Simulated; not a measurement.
# CBrF3 (P2_1/c): excitons and absorption by GW and BSE

Aim: the lowest excitons of CBrF3 (P2_1/c), their binding, and the absorption edge.

Main program and level: unnamed code; G0W0 and the Bethe-Salpeter equation on PBE, plane waves, PAW.

**1. Starting point**

Symmetry: P2_1/c, No. 14, monoclinic system. Conventional cell: a = 7.962 Å, b = 5.853 Å, c = 8.146 Å, α = 90.00°, β = 111.72°, γ = 90.00°. Nearest to C lie 3 F at 1.34 Å and 1 Br at 1.95 Å. Nearest to Br lie 1 C at 1.95 Å. Nearest to F lie 1 C at 1.34 Å. Nearest to F lie 1 C at 1.34 Å. Farther neighbours and most contacts between anions are not listed.

Geometry: measured cell, ions relaxed with PBE. The runs that relaxed it are not among those shown.

**2. The shift of the conduction bands**

Now the one-shot GW correction: screening in the RPA, then the self-energy of the levels asked for. This step takes PAW set soft_1 files.

This step: G0W0 on PBE, plane waves, PAW; PAW set soft_1.

input.yaml

```yaml
crystal:
  lattice:
    - [7.9616, 0.0, 0.0]
    - [0.0, 5.8533, 0.0]
    - [-3.0148630402, 0.0, 7.5675568613]
  atoms:
    - { symbol: C, position: [0.8019228836, 0.1087765861, 0.6875466131] }
    - { symbol: C, position: [0.1980771164, 0.6087765861, 0.8124533869] }
    - { symbol: C, position: [0.1980771164, 0.8912234139, 0.3124533869] }
    - { symbol: C, position: [0.8019228836, 0.3912234139, 0.1875466131] }
    - { symbol: Br, position: [0.6476672577, 0.8868198133, 0.741661624] }
    - { symbol: Br, position: [0.3523327423, 0.3868198133, 0.758338376] }
    - { symbol: Br, position: [0.3523327423, 0.1131801867, 0.258338376] }
    - { symbol: Br, position: [0.6476672577, 0.6131801867, 0.241661624] }
    - { symbol: F, position: [0.9620068759, 0.121725103, 0.8217929354] }
    - { symbol: F, position: [0.0379931241, 0.621725103, 0.6782070646] }
    - { symbol: F, position: [0.0379931241, 0.878274897, 0.1782070646] }
    - { symbol: F, position: [0.9620068759, 0.378274897, 0.3217929354] }
    - { symbol: F, position: [0.7241975736, 0.3156138772, 0.6613413935] }
    - { symbol: F, position: [0.2758024264, 0.8156138772, 0.8386586065] }
    - { symbol: F, position: [0.2758024264, 0.6843861228, 0.3386586065] }
    - { symbol: F, position: [0.7241975736, 0.1843861228, 0.1613413935] }
    - { symbol: F, position: [0.8298667462, 0.0478050269, 0.5413839642] }
    - { symbol: F, position: [0.1701332538, 0.5478050269, 0.9586160358] }
    - { symbol: F, position: [0.1701332538, 0.9521949731, 0.4586160358] }
    - { symbol: F, position: [0.8298667462, 0.4521949731, 0.0413839642] }
kpoints:
  mp_grid: { grid: [2, 2, 2] }
hamiltonian:
  xc: pbe
  pseudopotentials: { kind: paw, paw: { folder: soft_1 } }
scf:
  occupations: { method: fixed }
gw:
  n_empty_bands: 1052
  ecut_chi: 120.0
  qp_bands: [v4, c4]
  qp_kpoints: band_edges
  screening: { model: contour_deformation }
```

The run is started by

```sh
> dft run input.yaml --threads 2 --pin off --max-ram 92160MiB --backend cuda --events-out ev --progress --plain --runs-dir out --devices 1 --max-vram 13GiB
```

Numbers of over 12 decimals in the logs are rounded to 6 here.

What it wrote:

```text
GPUs: using 1 of 1 available (devices: 1).
Engine: dft, x86_64-unknown-linux-gnu
Pseudopotentials: kind: paw
Pseudopotential: C, paw, valence charge 4, recommended cutoff 420 eV (normal), soft_1/C.paw
Pseudopotential: Br, paw, valence charge 7, recommended cutoff 420 eV (normal), soft_1/Br.paw
Pseudopotential: F, paw, valence charge 7, recommended cutoff 420 eV (normal), soft_1/F.paw
Functional definition: PBE
  parameter kappa = 0.804
  parameter beta = 0.066725
  exchange = pbe_x(kappa = kappa, mu = beta*pi^2/3)
  correlation = pbe_c(beta = beta)
device memory: the entry about to start is reckoned to put 3.4 GiB on a device that reports 37.7 GiB free (of which the cap on the GPU budget leaves the run 13.0 GiB)
GPU FFT provider: cuFFT
GPU libraries: cuBLAS 13.8.2, cuFFT 12.4.0, cuSOLVER 12.3.4
Crystal: 20 atoms, lattice volume = 352.661 Å³
Basis set: ecut = 420 eV, 6897 PW (Γ)
Bands: 84, of which v1, the nominal top of the filled ones, is band 64 counted from 1 (63 counted from 0)
Symmetry: 4 space group operations
Space group: P21/c (ITA 14), of the structure as read, at distance tolerance 7.1e-5 Å
k-points: 8
Non-local potential: C, projectors of the file, l = 0: 2, l = 1: 2, l = 2: 1
Non-local potential: Br, projectors of the file, l = 0: 2, l = 1: 2, l = 2: 2
Non-local potential: F, projectors of the file, l = 0: 2, l = 1: 2, l = 2: 1
PAW form: soft (Blöchl's): semilocal exchange-correlation on the pseudo side does not see the compensation charge
PAW one-centre angular grid: C, 110 points (default); XC on 64 Gauss nodes
PAW one-centre angular grid: Br, 110 points (default); XC on 64 Gauss nodes
[...]
k-point 1: bands = [... 60 lower, -0.1213, -0.1213, -0.0167, -0.0167, 5.0731, 5.0731, 5.5605, 5.5605, ... 16 higher]
  k-point 2: bands = [... 60 lower, -0.2823, -0.2823, 0.0290, 0.0290, 5.3272, 5.3272, 5.5062, 5.5062, ... 16 higher]
  k-point 7: bands = [... 60 lower, -0.2233, -0.2233, -0.0634, -0.0634, 5.2538, 5.2538, 5.4070, 5.4070, ... 16 higher]
--- G₀W₀: contour deformation, 6 samples at zero and on the imaginary axis and 0 off it, 8 q-points, 1052 empty bands' worth ---
  eigenvalues of the whole cell's RPA ε∞ on this k-mesh (on a slab, of 1 + 4πα/V) = 1.9447, 2.1251, 2.1579; static W/v taken at q = 0 is 0.479663
  gw.qp_kpoints: band_edges: 8 of 8 stored k-points solved, in 1 pass; an edge of the gap read off the rows below is read off those points alone
    ik  band        ε_KS         Σx   Σc(E_QP)       V_xc       Z   E_QP_lin       E_QP  E_QP is
     0    61     -0.1494   -20.7593     2.1855   -16.3667  0.8247    -2.4102    -2.3565  root
     0    62     -0.0673   -20.5510     2.0861   -16.2772  0.8250    -2.3074    -2.2549  root
     0    63     -0.0209   -20.4329     2.0490   -16.1985  0.8258    -2.2579    -2.2062  root
     0    64     -0.0039   -20.7404     2.0950   -16.4640  0.8252    -2.2366    -2.1853  root
     0    65      4.9618   -10.1963    -3.4030   -15.5359  0.8360     6.9276     6.8984  root
     0    66      5.2394   -10.7965    -3.4936   -16.3153  0.8324     7.2991     7.2645  root
     0    67      5.4456   -10.7602    -3.5188   -16.2163  0.8374     7.4150     7.3827  root
     0    68      5.5727   -11.3782    -3.6231   -17.0967  0.8291     7.7099     7.6682  root
[...]
7    65      5.2538   -10.4724    -3.4923   -15.9416  0.8346     7.2635     7.2307  root
     7    66      5.2538   -10.4724    -3.4923   -15.9416  0.8346     7.2635     7.2307  root
     7    67      5.4070   -11.0222    -3.5507   -16.6250  0.8311     7.4965     7.4591  root
     7    68      5.4070   -11.0222    -3.5507   -16.6250  0.8311     7.4965     7.4591  root
[key lines of the parts left out:]
SCF converged after 10 iterations
Free energy (F): -21830.083603 eV
Fermi energy:    0.045670 eV
```

Run time: 82 s. Hardware: 1 × NVIDIA H100 80GB HBM3 (shared by 6 runs) with 2 threads of AMD EPYC 7R13 (Zen 3), shared host; peak memory 3.2 GiB; 2.4 min of CPU time.

This step gave:

```yaml
bands_summed: 1116
rpa_eps_infinity_on_this_mesh_eigenvalues: 1.945, 2.125, 2.158
plane_waves_in_the_screening_matrix: 1037
q_points_in_the_mesh: 8
g0w0_gap_on_the_mesh: 9.031 eV
k_of_the_valence_top: -0.5, -0.5, 0
k_of_the_conduction_bottom: 0, 0, 0
starting_gap_on_the_mesh: 4.916 eV
z_at_the_valence_top: 0.8258
z_at_the_conduction_bottom: 0.8360
least_direct_g0w0_gap_on_the_computed_points: 9.084 eV
```

The gap on the mesh goes from 4.92 eV to 9.03 eV, a correction of +4.11 eV. Between the two edge states, bare exchange in place of the xc potential would open the gap by 9.58 eV, and correlation takes back 5.46 eV.

The least gap on the mesh changes by +4.115 eV and the levels at the start's least direct gap part by 4.118 eV; the latter is taken as a rigid shift (scissors) of the empty bands in the next step.

**3. Excitons and spectrum**

Optical absorption needs the electron-hole interaction, solved here in a basis of vertical transitions on the mesh. The screening is rebuilt for this mesh, statically, with 573 empty bands and 150 eV, which need not match the G0W0 run that gave the shift.

This step: Bethe-Salpeter equation with static RPA screening on PBE, plane waves, PAW; PAW set soft_1.

input.yaml: that of step 2 with these lines changed.

```diff
@@ -27,3 +27,3 @@
 kpoints:
-  mp_grid: { grid: [2, 2, 2] }
+  mp_grid: { grid: [2, 4, 2] }
 hamiltonian:
@@ -34,6 +34,14 @@
 gw:
-  n_empty_bands: 1052
-  ecut_chi: 120.0
-  qp_bands: [v4, c4]
-  qp_kpoints: band_edges
-  screening: { model: contour_deformation }
+  n_empty_bands: 573
+  ecut_chi: 150
+  qp_bands: [v1, c1]
+  qp_kpoints: []
+  bse:
+    transition_bands: [v32, c10]
+    qp_source: scissors
+    spin: both
+    broadening: 0.15
+    e_max: 15
+    de: 0.1
+    n_excitons: 12
+    scissors: 4.118
```

What it wrote:

```text
GPUs: using 1 of 1 available (devices: 1).
[...]
GPU FFT provider: cuFFT
GPU libraries: cuBLAS 13.8.2, cuFFT 12.4.0, cuSOLVER 12.3.4
Crystal: 20 atoms, lattice volume = 352.661 Å³
Basis set: ecut = 420 eV, 6897 PW (Γ)
Bands: 84, of which v1, the nominal top of the filled ones, is band 64 counted from 1 (63 counted from 0)
[... 1 set-up line left out ...]
[...]
k-points: 12 of 16
[...]
GPU buffer pool allocated for 129600 grid points (all kernels)
[...]
SCF iter   1: F=—  HF=-21834.562760 eV  |F-HF|=—  |Δ(HF+E_count)|=         —  Δρ=6.67e-2  dr2=1.39e1  ethr=3.10e-3  ⟨swp⟩=5.0  Hψ=3689  notcnv=0  defer=205
[...]
SCF iter  10: F=-21830.084625 eV  HF=-21830.084625 eV  |F-HF|=1.51e-8  |Δ(HF+E_count)|=   2.35e-7  Δρ=1.56e-6  dr2=1.11e-8  ethr=7.81e-11  ⟨swp⟩=12.9  Hψ=4399  notcnv=0
SCF 1 converged in 10 iterations: F = -21830.084625 eV  dr2 = 1.11e-8
[...]
NSCF: frozen V_eff on 12 k-points
[...]
G₀W₀ screening: q 1/12
[... further progress lines ...]
BSE kernel: spin channel 1/2
BSE solve: spin channel 1/2
BSE kernel: spin channel 2/2
BSE solve: spin channel 2/2
[...]
SCF converged after 10 iterations
Free energy (F): -21830.084625 eV
[...]
Internal energy: -21830.084625 eV  (E = F + TS)
E sigma→0 (E₀):  -21830.084625 eV
Fermi energy:    0.055465 eV
[...]
--- Band table (eV; the first three rows and the last of 12) ---
  k-point 0: bands = [... 60 lower, -0.1498, -0.0677, -0.0212, -0.0043, 4.9617, 5.2392, 5.4454, 5.5725, ... 16 higher]
  k-point 1: bands = [... 60 lower, -0.1217, -0.1217, -0.0170, -0.0170, 5.0729, 5.0729, 5.5603, 5.5603, ... 16 higher]
  k-point 2: bands = [... 60 lower, -0.2963, -0.1720, -0.0051, 0.0383, 5.0532, 5.3099, 5.5372, 5.5816, ... 16 higher]
  k-point 11: bands = [... 60 lower, -0.2237, -0.2237, -0.0637, -0.0637, 5.2537, 5.2537, 5.4069, 5.4069, ... 16 higher]
--- G₀W₀: static screening alone, 16 q-points, 573 empty bands' worth ---
[...]
bands read: the sum over 637 bands ends inside a degenerate multiplet in 8 slots, whose members it reads at an even weight; the widest, k=1: bands 637 to 638 (counted from 1) at 1/2 each
  no quasiparticle row is asked (gw.qp_kpoints: []): no self-energy is formed
--- BSE, the full Hamiltonian: transition bands 33..74 (1-based), QP source scissors Δ = 4.1180 eV, η = 0.1500 eV ---
  direct gap over the transition bands E_g = 9.0840 eV
  independent-particle ε₂ (isotropic): the first peak in photon energy that reaches 0.5 of the largest value on the photon grid stands at 11.9000 eV
  singlet: D = 5120 transitions (at most N_k N_v N_c = 16·32·10), matrices of 104.86 MB by symmetry, their asymmetry as assembled 1.17e-17
    solver: dense (5120 poles)
    ε₂ (isotropic): the first peak in photon energy that reaches 0.5 of the largest value on the photon grid stands at 7.8000 eV
    lowest excitons Ω (binding E_g − Ω): Ω1 = 5.6408 eV (3.4431 eV) Ω2 = 5.6512 eV (3.4327 eV) Ω3 = 5.6608 eV (3.4232 eV)
  triplet (exchange-off; dark — its exciton energies are the physical product): D = 5120 transitions (at most N_k N_v N_c = 16·32·10), matrices of 104.86 MB by symmetry, their asymmetry as assembled 1.17e-17
    solver: dense (5120 poles)
[...]
```

Elapsed: 53 s, on 1 × NVIDIA H100 80GB HBM3 (shared by 6 runs) with 2 threads; peak memory 3.7 GiB; 89 s of CPU time.

Numbers from this step:

| Property | Result |
| --- | --- |
| RPA ε∞ on this mesh (eigenvalues) | 1.941, 2.116, 2.150 |
| lowest singlet exciton | 5.641 eV |
| binding of the lowest state below the direct gap | 3.443 eV |
| first strong exciton (over a fiftieth of the strongest listed) | 5.641 eV |
| direct gap of the transition levels | 9.084 eV |
| transitions in the window | 5120 |
| lowest triplet exciton | 4.743 eV |
| triplet binding | 4.340 eV |

The lowest singlet stands at 5.641 eV, 3.443 eV under the least direct gap on its mesh.

Singlet. Lines of the exciton spectrum (strongest = 100):

```csv
position (eV),label,"weight, relative"
5.641,binding 3.443 eV,38
5.651,binding 3.433 eV,0.0
5.661,binding 3.423 eV,0.2
5.726,binding 3.358 eV,0.0
5.727,binding 3.357 eV,62
5.736,binding 3.348 eV,0.0
5.742,binding 3.342 eV,0.0
5.751,binding 3.333 eV,42
7.725,binding 1.359 eV,100
7.732,binding 1.352 eV,45
7.781,binding 1.303 eV,0.0
7.783,binding 1.301 eV,0.0
```

Labels count from the least direct gap. A state built on deeper or higher bands can be bound though it lies near or above that gap.

The ε₂ has structure finer than the step of the table below, so its rows give means over 1 eV, whole bins alone (the curve runs from 0 to 15 eV). Peaks (eV: height): BSE xx 7.9: 2.40, 9.3: 1.50, 11.2: 3.33; BSE yy 7.8: 2.14, 9.3: 2.18, 11.1: 2.81; BSE zz 9.9: 1.82, 10.9: 1.26, 12.5: 1.32, 13.2: 1.14; no interaction, no local fields xx 10.1: 1.17, 11.9: 6.64; no interaction, no local fields yy 9.8: 2.15, 12.0: 4.27, 13.0: 2.28.

Lorentzian half-width 0.15 eV; transition window only. Limits: finite bands, cutoff and mesh; no spin-orbit coupling; coarse k mesh. ε₂ against photon energy; means over each step:

```csv
photon energy (eV),BSE xx,BSE yy,BSE zz,"no interaction, no local fields xx","no interaction, no local fields yy","no interaction, no local fields zz"
1,0.00172,0.00158,8.3e-4,0.00118,0.00114,4.9e-4
2,0.00372,0.00342,0.00178,0.00247,0.00238,0.00103
3,0.00646,0.00590,0.00306,0.00401,0.00388,0.00166
4,0.0111,0.01000,0.00527,0.00603,0.00586,0.00245
5,0.0292,0.0233,0.0187,0.00892,0.00873,0.00354
6,0.0964,0.0753,0.0485,0.0135,0.0134,0.00520
7,0.148,0.141,0.0437,0.0223,0.0225,0.00819
8,1.28,1.05,0.282,0.0459,0.0473,0.0161
9,0.855,1.13,0.326,0.368,0.330,0.137
10,0.940,0.816,1.01,0.880,1.21,0.184
11,2.35,1.89,0.863,0.910,1.00,0.260
12,1.53,1.55,0.628,4.01,3.12,1.05
13,0.587,0.582,0.879,2.03,1.86,1.26
14,0.202,0.200,0.271,0.651,0.639,0.487
```

**4. Summary of results**

| Quantity | Value |
| --- | --- |
| direct gap of the transition levels | 9.084 eV |
| lowest singlet exciton | 5.641 eV |
| binding of the lowest state below the direct gap | 3.443 eV |
| first strong exciton (over a fiftieth of the strongest listed) | 5.641 eV |
| lowest triplet exciton | 4.743 eV |
| BSE settings | 2×4×2 mesh, bands v32 to c10, scissors 4.118 eV, screening to 150 eV, broadening 0.15 eV |
| known limits | not at the basis limit; no spin-orbit coupling; coarse k mesh |

In words: The lowest singlet lies at 5.641 eV, 3.443 eV below the direct gap of 9.084 eV and is bright. The lowest triplet lies 897 meV below the lowest singlet; electron-hole exchange lifts the singlet. Averaged over the axes and within the window, the tallest peak of ε₂ lies at 11.9 eV without the electron-hole interaction and at 11.2 eV with it (not always the same feature), and its height goes from 3.9 to 2.2; the share of the area under ε₂ that lies below the direct gap goes from 2 % (broadening alone) to 20 %. One cell of this mesh carries a screened Coulomb term of about 1.11 eV (Madelung constant of a cube times e² over ε∞ and the supercell's size, a rough estimate for this lattice), and the binding is 3.1 times that, so the term does not set it; only a second mesh can show it settled. A rigid shift treats all transitions alike. In the G0W0 table the openings from the upper filled bands to the empty bands at the same k run from +4.12 to +4.32 eV (median +4.23), where the shift is +4.12 eV, so peaks stand off by such differences. Screening is static and electronic alone, with no phonons, and the spectrum holds only transitions inside the band window. The 2×2×2 mesh is coarse for this cell (its supercell is 12 Å along the shortest edge). The RPA ε∞ on it, from the PBE start, is 1.94, 2.13 and 2.16; such meshes misread the long-range screening, most where the gap is narrow. The many-body steps are scalar-relativistic: spin-orbit coupling is not in them.

[Paths, hosts, dates, memory and timing lines, banners, echoed tables and standing remarks are left out of the program output.]

[Logs are printed without paths, hosts, clocks, repeated set-up lines and the standing remarks that a program may print on its own settings, such as how far it seeks lower states.]

[Runs of the session that timed out or met a known fault of the program may be left out.]

[Cells called generated may have been cut or substituted from an entry of the Crystallography Open Database or the Materials Project.]

[Hosts, paths, dates, database ids (printed as entryN), source tags and the programs' standing remarks are cut or masked in the printed files.]
